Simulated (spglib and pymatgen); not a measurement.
## Ca$_{2}$H$_{3}$Br in P-3m1

Space group P-3m1 (No. 164); a = b = 3.9029 Å, c = 6.8535 Å, α = β = 90.00°, γ = 120.00°

| atom | site | symmetry | x | y | z |
|---|---|---|---|---|---|
| Ca | 2d | 3m. | 0.6667 | 0.3333 | 0.1858 |
| H | 2d | 3m. | 0.3333 | 0.6667 | 0.1495 |
| H | 1a | -3m. | 0.0000 | 0.0000 | 0.0000 |
| Br | 1b | -3m. | 0.0000 | 0.0000 | 0.5000 |

Problem. Decompose the zone-centre vibrations into irreducible representations and say which are IR or Raman active.

Solution. Point group -3m, 6 atoms in the primitive cell, 18 modes. Γ = 2A1g + 2Eg + 4A2u + 4Eu. Acoustic: A2u + Eu. IR active: 3A2u + 3Eu. Raman active: 2A1g + 2Eg. Silent: none. (Labels as in phonopy's character tables, standard setting.)

Coordinates from mp-1018656 of the Materials Project (computed, not measured). (spglib and pymatgen; tolerance 0.01 Å.)
